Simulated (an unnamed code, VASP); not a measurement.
# SnTe2 in two plane-wave programs

One calculation is typed for both programs; each brings its own data sets. How far apart do they land? Of the first pair: The structure shown is the start of the unnamed-code relaxation below; VASP solves that cell, so the two are compared at the walk's first step.

Main program and level: unnamed code; plane waves, with VASP 6.6.1 beside it; PBE.

### Step 1. The structure

The cell holds 3 atoms: 1 Sn and 2 Te. Cell: a = 3.764 Å, b = 3.764 Å, c = 32.411 Å, α = 90.0°, β = 90.0°, γ = 120.0°. Vacuum lies along c.

### Step 2. The unnamed code: relaxation, PBE

The unnamed code runs on its PAW soft_1 files.

The two programs are compared at the cell with which this relaxation starts, whose forces are those of its first step.

input.yaml reads:

```yaml
crystal:
  lattice:
    - [3.7641606223, 0.0, 0.0]
    - [-1.8820803111, 3.2598587228, 0.0]
    - [0.0, 0.0, 32.41096548]
  atoms:
    - { symbol: Sn, position: [0.3333333333, 0.6666666667, 0.3085375537] }
    - { symbol: Te, position: [0.6666666667, 0.3333333333, 0.3749036343] }
    - { symbol: Te, position: [0.6666666667, 0.3333333333, 0.242171473] }
  periodic: [true, true, false]
kpoints:
  mp_grid: { grid: [12, 12, 1] }
hamiltonian:
  xc: pbe
  pseudopotentials: { kind: paw, paw: { folder: soft_1 } }
scf:
  occupations: { method: methfessel_paxton, width: 0.2 }
output:
  forces: true
  stress: true
  eigenvalues: true
relax:
  adjacent_minimum: "off"
  f_tol: 0.001
  max_steps: 60
```

On the command line:

```bash
> dft run input.yaml --threads 4 --pin off --max-ram 16384MiB --backend cpu --events-out ev --progress --plain --runs-dir out
```

Numbers of over 12 decimals in the logs are rounded to 6 here.

Output:

```text
Warning: output.stress: scf.convergence.dr2_threshold = 1e-9 eV (the default of a walk held to its f_tol) is looser than the 3e-10 eV advised for a printed stress (1e-10 eV for each atom of the cell: 3). What an SCF threshold leaves in a stress goes as its square root, and in the free energy as the threshold itself, and one threshold admits the most on a small cell: [figures from the program's tests cut] Every solve  [...]
Engine: dft, aarch64-unknown-linux-gnu
Pseudopotentials: kind: paw
Pseudopotential: Sn, paw, valence charge 14, recommended cutoff 420 eV (normal), soft_1/Sn.paw
Pseudopotential: Te, paw, valence charge 16, recommended cutoff 420 eV (normal), soft_1/Te.paw
Functional definition: PBE
  parameter kappa = 0.804
  parameter beta = 0.066725
  exchange = pbe_x(kappa = kappa, mu = beta*pi^2/3)
  correlation = pbe_c(beta = beta)
Crystal: 3 atoms, lattice volume = 397.703 Å³
Basis set: ecut = 420 eV, 7813 PW (Γ), exchange–correlation on 54×54×450 points (8 copies of the dense FFT grid, shifted against one another)
Bands: 28, of which v1, the nominal top of the filled ones, is band 23 counted from 1 (22 counted from 0)
Symmetry: 12 space group operations
Space group: P-6m2 (ITA 187), of the structure as read, at distance tolerance 7.4e-5 Å
k-points: 19 of 144 (time reversal used)
Non-local potential: Sn, projectors of the file, l = 0: 2, l = 1: 2, l = 2: 2, l = 3: 1
Non-local potential: Te, projectors of the file, l = 0: 2, l = 1: 2, l = 2: 2, l = 3: 1
PAW form: soft (Blöchl's): semilocal exchange-correlation on the pseudo side does not see the compensation charge
PAW one-centre angular grid: Sn, 590 points (default); XC on 64 Gauss nodes
PAW one-centre angular grid: Te, 590 points (default); XC on 64 Gauss nodes
Initial density: superposition of atomic densities (neutral atoms: chi_scale 0, normalization atom)
Initial wavefunctions: pseudopotential atomic-orbital guess
Functional: x = pbe(κ = 0.804, μ = 0.219515), c = pbe(β = 0.066725)
iter 1 solved again at ethr=4.40e-4 eV; its pass at ethr=3.10e-3 eV (dr2=2.03e-1 eV) is discarded
SCF iter   1: F=—  HF=-19984.111668 eV  |F-HF|=—  |Δ(HF+E_count)|=         —  Δρ=6.02e-3  dr2=2.11e-1  ethr=4.40e-4  ⟨swp⟩=1.9  Hψ=4488  notcnv=0
preconditioner: auto → LDOS  [metal: Δε(μ)=0.100 eV  Ē_g=8.135 eV  σ=0.200 eV  W_gap=0.38  n_scr=18 (ndim 8)  ℏωp=7.4 eV  f_vac=0.734  D(μ)=1.93/eV (n_scr^D=8)  β→1.0]
SCF iter   2: F=—  HF=-19984.065760 eV  |F-HF|=—  |Δ(HF+E_count)|=   4.59e-2  S|Δr|=    0.00e0  Δρ=2.28e-3  dr2=2.63e-2  ethr=4.40e-4  ⟨swp⟩=3.7  Hψ=1214  notcnv=0
SCF iter   3: F=—  HF=-19984.066151 eV  |F-HF|=—  |Δ(HF+E_count)|=   3.90e-4  S|Δr|=    0.00e0  Δρ=1.11e-3  dr2=1.42e-2  ethr=5.72e-5  ⟨swp⟩=3.2  Hψ=1195  notcnv=0  defer=2
SCF iter   4: F=—  HF=-19984.063408 eV  |F-HF|=—  |Δ(HF+E_count)|=   2.74e-3  S|Δr|=    0.00e0  Δρ=4.32e-4  dr2=1.05e-3  ethr=3.09e-5  ⟨swp⟩=3.1  Hψ=911  notcnv=0  defer=2
SCF iter   5: F=—  HF=-19984.063027 eV  |F-HF|=—  |Δ(HF+E_count)|=   3.81e-4  S|Δr|=    0.00e0  Δρ=8.28e-5  dr2=9.79e-5  ethr=2.28e-6  ⟨swp⟩=3.3  Hψ=1221  notcnv=0  defer=2
SCF iter   6: F=—  HF=-19984.063011 eV  |F-HF|=—  |Δ(HF+E_count)|=   1.63e-5  S|Δr|=    0.00e0  Δρ=1.89e-5  dr2=3.28e-6  ethr=2.13e-7  ⟨swp⟩=3.4  Hψ=886  notcnv=0  defer=2
iter 7 did not close the SCF: its close was put off until two iterations running show no level that it waits for move by more than its bar (scf_convergence_deferred on its scf_iter line)
SCF iter   7: F=-19984.063012 eV  HF=-19984.063012 eV  |F-HF|=9.51e-9  |Δ(HF+E_count)|=   1.10e-6  S|Δr|=    0.00e0  Δρ=5.14e-6  dr2=8.25e-8  ethr=2.17e-10  ⟨swp⟩=13.9  Hψ=4185  notcnv=0
iter 8 did not close the SCF: its close was put off until two iterations running show no level that it waits for move by more than its bar (scf_convergence_deferred on its scf_iter line)
SCF iter   8: F=-19984.063012 eV  HF=-19984.063012 eV  |F-HF|=4.51e-10  |Δ(HF+E_count)|=   1.77e-8  S|Δr|=    0.00e0  Δρ=1.09e-6  dr2=5.12e-9  ethr=1.79e-10  ⟨swp⟩=4.3  Hψ=2256  notcnv=0
[...]
SCF 1 converged in 9 iterations: F = -19984.063012 eV  dr2 = 1.03e-10
  greatest PAW one-centre occupation: 0.998 electrons in one spin orbital (limit 2), on the Te atom at site 1 (counted from 0), in its partial waves of l = 2
relax step   1: F+E_penalty+E_count = -19984.06301220 eV  Δ(F+E_penalty+E_count) = +0.000e0 eV  max|allowed force component| = 7.412e-2 eV/Å  Δτ_max = 0.0000 Å  (9 SCF iters, dr2 threshold 1.00e-7 eV, accepted)
[...]
relax step   2: F+E_penalty+E_count = -19984.06334754 eV  Δ(F+E_penalty+E_count) = -3.353e-4 eV  max|allowed force component| = 5.742e-2 eV/Å  Δτ_max = 0.0250 Å  (4 SCF iters, dr2 threshold 3.43e-7 eV, accepted)
[...]
relax step   3: F+E_penalty+E_count = -19984.06400893 eV  Δ(F+E_penalty+E_count) = -6.614e-4 eV  max|allowed force component| = 1.881e-3 eV/Å  Δτ_max = 0.0110 Å  (4 SCF iters, dr2 threshold 2.06e-7 eV, accepted)
[...]
relax step   4: F+E_penalty+E_count = -19984.06400903 eV  Δ(F+E_penalty+E_count) = -1.034e-7 eV  max|allowed force component| = 1.868e-3 eV/Å  Δτ_max = 0.0000 Å  (4 SCF iters, accepted)
[...]
relax step   5: F+E_penalty+E_count = -19984.06400937 eV  Δ(F+E_penalty+E_count) = -3.417e-7 eV  max|allowed force component| = 1.302e-3 eV/Å  Δτ_max = 0.0006 Å  (4 SCF iters, accepted)
[...]
relax step   6: F+E_penalty+E_count = -19984.06400970 eV  Δ(F+E_penalty+E_count) = -3.221e-7 eV  max|allowed force component| = 2.334e-6 eV/Å  Δτ_max = 0.0002 Å  (3 SCF iters, accepted)
SCF converged after 3 iterations
Stability not checked: this state was not tested for a lower state beside it, because cold or Methfessel-Paxton smearing, or corrected tetrahedra, fill the levels in a way that the test cannot read (fill_not_monotonic; see scf.lower_state_search)
Free energy (F): -19984.064010 eV
Harris-Foulkes:  -19984.064010 eV  (|F-HF|=1.90e-9)
Internal energy: -19984.066408 eV  (E = F + TS)
E sigma→0 (E₀):  -19984.064609 eV
Entropy (-TS):   0.002398 eV (0.799 meV/atom)
Fermi energy:    -4.951028 eV
--- Per-component energies (eV) ---
  E_band       = -1248.425434
  E_kinetic    = 509.521681
  E_local      = -96954.866367  (includes V_loc(G=0)·N_el)
  E_nonlocal   = 275.100987
  E_hartree    = 48157.212302
  E_xc         = -369.803184
  E_vxc        = -282.530574  (∫ρ·V_xc dr)
  E_paw        = -13708.764887  (= ΣΔE_a)
  E_vpaw       = -1110.078208  (= ΣTr[D̂ρ^β])
  E_aug_tail   = 0.000469  (compensation charges beyond the density's cutoff)
  E_ewald      = 42107.532592
  E_smearing   = 0.002398  (= −TS)
  E_closure    = -0.000000  (closes the sum)
  Σ components = -19984.064010   (vs F -19984.064010, Δ=0.00e0)
--- Forces (eV/Å), atoms counted from 1 ---
  atom   1  Sn     0.00000000     0.00000000     0.00000000
  atom   2  Te     0.00000000    -0.00000000     0.00000233
  atom   3  Te     0.00000000    -0.00000000    -0.00000233
  max |Σ_I F_I| component: 1.62e-16 eV/Å
--- 2D stress c σ (N/m, compression-positive) ---
        0.594107      -0.000000       0.000000
        0.000000       0.594107       0.000000
        0.000000       0.000000       0.000000
  P = ½ c Tr σ = 0.5941 N/m
--- Band table (eV; the first three rows and the last of 19) ---
  k-point 0: bands = [... 19 lower, -4.4260, -4.1984, -4.1984, -3.7420, -3.7420, -1.0083 (-1.0086°), -0.6633, -0.6633, ... 1 higher]
  k-point 1: bands = [... 19 lower, -5.1905, -4.3850, -4.3521, -3.9570, -3.8528, -1.1718 (-1.1718°), -0.7827 (-0.7832°), -0.5766, ... 1 higher]
  k-point 2: bands = [... 19 lower, -6.4198, -5.5399, -4.8130, -4.1296, -3.9353, -2.0282, -0.4970 (-0.4970°), -0.4607, ... 1 higher]
  k-point 18: bands = [... 19 lower, -8.5926, -7.9648, -7.5691, -5.6412, -5.5966, -4.1208, -1.2508, -0.7837, ... 1 higher]
  ° read free of the cell's end (the report's vacuum.weakly_bound_levels)
--- Relaxed structure (6 steps of the walk, 6 accepted, 0 SCFs on fresh bases) ---
  F+E_penalty+E_count = -19984.06400970 eV   max|allowed force component| = 2.334e-6 eV/Å
  cell:  # Å, volume = 397.7030 Å³
    - [3.764161, -2.8867594557034944e-11, 0.0]
    - [-1.882080, 3.259859, 0.0]
    - [0.0, 0.0, 32.41096548]
  atoms:
    - { symbol: Sn, position: [0.333333, 0.666667, 0.308538] }
    - { symbol: Te, position: [0.666667, 0.333333, 0.375323] }
    - { symbol: Te, position: [0.666667, 0.333333, 0.241752] }
```

The job ended after 29 s (4 threads of Arm Neoverse V1, shared host; peak memory 0.76 GiB).

### Step 3. VASP: single point, PBE, start cell, pair 1

The same cell, functional, mesh and smearing now go to VASP, with its own data sets.

Lines of VASP's logs that name or quote its potential files are left out.

INCAR reads:

```
SYSTEM = SnTe2
PREC = Accurate
ENCUT = 400
EDIFF = 1E-06
NELM = 120
ISMEAR = 1
SIGMA = 0.2
LREAL = .FALSE.
ALGO = Normal
GGA = PE
NBANDS = 19
LORBIT = 11
LWAVE = .FALSE.
LCHARG = .FALSE.
ISIF = 2
LDIPOL = .TRUE.
IDIPOL = 3
DIPOL = 0.5 0.5 0.309
LVHAR = .TRUE.
LASPH = .TRUE.
GGA_COMPAT = .FALSE.
NELMDL = -8
KPAR = 2
```

POSCAR reads:

```
SnTe2
1.0
    3.7641606223      0.0000000000      0.0000000000
   -1.8820803111      3.2598587228      0.0000000000
    0.0000000000      0.0000000000     32.4109654800
Sn Te
1 2
Direct
    0.3333333106      0.6666666211      0.3085375536
    0.6666666439      0.3333332878      0.3749036420
    0.6666666439      0.3333332878      0.2421714652
```

KPOINTS reads:

```
Automatic mesh
0
Gamma
12 12 1
0 0 0
```

The projector-augmented-wave data sets are Sn_d and Te (PBE family, release 64).

On the command line:

```bash
> mpirun -np 2 vasp_std
```

Output:

```text
[banner, memory and clock lines left out]
running    2 mpi-ranks, on    1 nodes
 distrk:  each k-point on    1 cores,    2 groups
 distr:  one band on    1 cores,    1 groups

 POSCAR found type information on POSCAR SnTe
 POSCAR found :  2 types and       3 ions
 LDA part: xc-table for (Slater+PW92), standard interpolation
 POSCAR, INCAR and KPOINTS ok, starting setup
 FFT: planning ... GRIDC
 FFT: planning ... GRID_SOFT
 FFT: planning ... GRID
 WAVECAR not read
 entering main loop
       N       E                     dE             d eps       ncg     rms          rms(c)
DAV:   1     0.147084107906E+03    0.14708E+03   -0.91597E+03   874   0.824E+02
DAV:   2     0.383525307144E+01   -0.14325E+03   -0.13984E+03   953   0.200E+02
DAV:   3    -0.935125007645E+01   -0.13187E+02   -0.13084E+02   906   0.719E+01
DAV:   4    -0.983546913784E+01   -0.48422E+00   -0.48354E+00  1098   0.159E+01
DAV:   5    -0.984335938237E+01   -0.78902E-02   -0.78897E-02  1046   0.194E+00
DAV:   6    -0.984362255300E+01   -0.26317E-03   -0.26317E-03  1070   0.238E-01
DAV:   7    -0.984363266341E+01   -0.10110E-04   -0.10110E-04  1106   0.466E-02
DAV:   8    -0.984363311767E+01   -0.45426E-06   -0.45420E-06   974   0.729E-03    0.668E+00
DAV:   9    -0.980681362735E+01    0.36819E-01   -0.46887E-02   940   0.225E+00    0.395E+00
DAV:  10    -0.979366602091E+01    0.13148E-01   -0.56059E-02   913   0.178E+00    0.208E-01
DAV:  11    -0.979347723974E+01    0.18878E-03   -0.65755E-03   833   0.676E-01    0.237E-01
DAV:  12    -0.979332956198E+01    0.14768E-03   -0.32076E-04  1085   0.127E-01    0.108E-01
DAV:  13    -0.979318056492E+01    0.14900E-03   -0.12681E-04   947   0.837E-02    0.494E-02
DAV:  14    -0.979313792408E+01    0.42641E-04   -0.69688E-05   882   0.332E-02    0.118E-02
DAV:  15    -0.979318796609E+01   -0.50042E-04   -0.72058E-05   823   0.294E-02    0.171E-02
DAV:  16    -0.979325628102E+01   -0.68315E-04   -0.48365E-06   677   0.835E-03    0.456E-03
DAV:  17    -0.979337098949E+01   -0.11471E-03   -0.79608E-06   687   0.748E-03    0.582E-03
DAV:  18    -0.979339962952E+01   -0.28640E-04   -0.78408E-07   783   0.352E-03    0.308E-03
DAV:  19    -0.979343789911E+01   -0.38270E-04   -0.13456E-06   672   0.282E-03    0.292E-03
DAV:  20    -0.979344414674E+01   -0.62476E-05   -0.10834E-07   767   0.153E-03    0.163E-03
DAV:  21    -0.979344709969E+01   -0.29530E-05   -0.21854E-08   624   0.603E-04    0.576E-04
DAV:  22    -0.979344995563E+01   -0.28559E-05   -0.84662E-08   686   0.904E-04    0.861E-04
DAV:  23    -0.979345059676E+01   -0.64113E-06   -0.41465E-09   627   0.283E-04
   1 F= -.97934506E+01 E0= -.97941729E+01  d E =0.216692E-02
```

From OUTCAR (step 3):

```text
ion  position               nearest neighbor table
   1  0.333  0.667  0.309-   3 3.06   2 3.06   3 3.06   2 3.06   3 3.06   2 3.06
   2  0.667  0.333  0.375-   1 3.06   1 3.06   1 3.06
   3  0.667  0.333  0.242-   1 3.06   1 3.06   1 3.06

  LATTYP: Found a hexagonal cell.
 ALAT       =     3.7641606223
 C/A-ratio  =     8.6104097918

 Subroutine GETGRP returns: Found 12 space group operations
 (whereof  6 operations were pure point group operations)

The static configuration has the point symmetry C_3v.
 The point group associated with its full space group is D_3h.

 Found     19 irreducible k-points:

   k-points           NKPTS =     19   k-points in BZ     NKDIM =     19   number of bands    NBANDS=     19

   dimension x,y,z NGX =    28 NGY =   28 NGZ =  216
   dimension x,y,z NGXF=    56 NGYF=   56 NGZF=  432

   ENCUT  =  400.0 eV  29.40 Ry    5.42 a.u.   6.14  6.14 52.85*2*pi/ulx,y,z

   NELECT =      26.0000    total number of electrons

 k-points in reciprocal lattice and weights: Automatic mesh
   0.00000000  0.00000000  0.00000000       0.007
   0.08333333  0.00000000  0.00000000       0.042
   0.16666667  0.00000000  0.00000000       0.042
   0.25000000  0.00000000  0.00000000       0.042
   0.33333333  0.00000000  0.00000000       0.042
   0.41666667  0.00000000  0.00000000       0.042
   0.50000000  0.00000000  0.00000000       0.021
   0.08333333  0.08333333  0.00000000       0.042
   0.16666667  0.08333333  0.00000000       0.083
[...]
0.33333333  0.25000000  0.00000000       0.083
   0.33333333  0.33333333  0.00000000       0.014

 dipolmoment           0.000000      0.000000      0.000002 electrons x Angstroem

 average (electrostatic) potential at core
       1-109.2553       2 -96.6274       3 -96.6274

 E-fermi :  -2.3409

 k-point     1 :       0.0000    0.0000    0.0000
  band No.  band energies     occupation
    ...
      5     -23.6014      2.00000
      6     -14.6802      2.00000
      7     -13.8565      2.00000
      8      -9.3827      2.00000
      9      -5.2191      2.00000
     10      -1.7629     -0.00034
     11      -1.6053     -0.00000
     12      -1.6053     -0.00000
     13      -1.1314     -0.00000
     14      -1.1314     -0.00000
    ...

 k-point     2 :       0.0833    0.0000    0.0000
  band No.  band energies     occupation
    ...
      6     -14.5994      2.00000
      7     -13.7851      2.00000
      8      -9.3242      2.00000
      9      -5.1466      2.00000
     10      -2.5879      2.07088
     11      -1.7935     -0.00075
     12      -1.7426     -0.00020
     13      -1.3021     -0.00000
     14      -1.2421     -0.00000
     15       1.4391     -0.00000
    ...

 k-point     3 :       0.1667    0.0000    0.0000
  band No.  band energies     occupation
    ...
      7     -13.5784      2.00000
      8      -9.1657      2.00000
      9      -4.9538      2.00000
     10      -3.8322      2.00000
     11      -2.9317      2.00024
     12      -2.2244      0.17579
     13      -1.5187     -0.00000
     14      -1.2697     -0.00000
     15       0.5995     -0.00000
     16       2.1265      0.00000
    ...

  Total        0.5270183      0.5270183      0.3220669      0.0000000      0.0000000     -0.0000000
  in kB        2.1231338      2.1231338      1.2974714      0.0000000      0.0000000     -0.0000000
  external PRESSURE =       1.8479130 kB  Pullay stress =       0.0000000 kB

  energy-cutoff  :      400.00
  volume of cell :      397.70
      direct lattice vectors                 reciprocal lattice vectors
     3.764160622  0.000000000  0.000000000     0.265663477  0.153380880  0.000000000
    -1.882080311  3.259858723  0.000000000     0.000000000  0.306761760  0.000000000
     0.000000000  0.000000000 32.410965480     0.000000000  0.000000000  0.030853755

 POSITION                                       TOTAL-FORCE (eV/Angst)
 -----------------------------------------------------------------------------------
      0.00000      2.17324     10.00000         0.000000     -0.000000      0.000000
      1.88208      1.08662     12.15099         0.000000      0.000000      0.079931
      1.88208      1.08662      7.84901        -0.000000      0.000000     -0.079931
 -----------------------------------------------------------------------------------
    total drift:                                0.000000      0.000171     -0.000194

  FREE ENERGIE OF THE ION-ELECTRON SYSTEM (eV)
  ---------------------------------------------------
  free  energy   TOTEN  =        -9.7934505968 eV

  energy  without entropy=       -9.7956175121  energy(sigma->0) =       -9.79417290

 vacuum level on the upper side and lower side of the slab         2.632         2.632

 total charge
# of ion       s       p       d       tot
------------------------------------------
    1        1.278   0.862  10.010  12.151
    2        1.414   1.854   0.028   3.296
    3        1.414   1.854   0.028   3.296
--------------------------------------------------
tot          4.106   4.570  10.067  18.742

[... 3 further parts left out ...]
```

The run ends at a pressure of 0.18 GPa, with forces up to 0.080 eV/Å.

### Step 4. Comparison

Known differences besides the potentials themselves: the unnamed code cuts the interaction across the vacuum, VASP repeats the sheet with a dipole correction (LDIPOL); the data sets hold 46 valence electrons in the unnamed code (on its PAW soft_1 files) and 26 in VASP; the cutoff is 420 eV in the unnamed code and 400 eV in VASP. Total energies have different zeros and are not compared.

Forces (eV/Å; atoms numbered as in POSCAR):

```tsv
atom	unnamed code x, y, z	VASP x, y, z
Sn1	0.000, 0.000, 0.000	0.000, 0.000, 0.000
Te2	0.000, 0.000, 0.074	0.000, 0.000, 0.080
Te3	0.000, 0.000, -0.074	0.000, 0.000, -0.080
```

The forces differ by 2.7 meV/Å r.m.s., which is 7.3 % of the r.m.s. force of 0.038 eV/Å (both taken over all components). Where the cell holds vacuum, a pressure given here is an average over it and none of the material.

### Step 5. The unnamed code: relaxation, PBE

This run makes the geometry at which the two programs are then compared.

The structure compared here is the end of the unnamed-code relaxation.

This is the run of step 2 again, met here at its other cell.

(Continued in part 2 of 2.)

[Lines on the potential files, build, host, timing and source positions are cut from VASP's logs without a mark.]

[Logs are printed without paths, hosts, clocks, repeated set-up lines and the standing remarks that a program may print on its own settings, such as how far it seeks lower states.]

[Hosts, paths, dates, database ids (printed as entryN), source tags and the programs' standing remarks are cut or masked in the printed files.]

[VASP runs that did not converge can be left out without a line of their own.]
